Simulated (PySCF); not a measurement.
Computed IR spectrum (relative IR intensity) of a molecule C₄H₅BO₂. The structure is a stationary point at PBE0-D3(BJ)/def2-SVP. One conformer was computed; it need not be the lowest. Method: PBE0-D3(BJ)/def2-SVP in PySCF 2.14.0. Frequencies are harmonic and unscaled.

ν (cm⁻¹): 96 (vw), 185 (w), 255 (vw), 479 (vw), 634 (vw), 681 (w), 937 (m), 945 (vw), 1007 (w), 1027 (s), 1047 (w), 1186 (s), 1247 (m), 1294 (w), 1381 (m), 1445 (m), 1486 (vs), 1693 (m), 1935 (vs), 3071 (w), 3147 (w), 3179 (vw) (against the strongest line: vs over 80 %, s over 45 %, m over 15 %, w over 4 %, vw less)

Q: Which structure fits?
A) C=CB1OCC1=O
B) C=C1B(C)OC1=O
C) C#CB(O)CC=O
D) C=CC1=COB1O

A: A, C=CB1OCC1=O
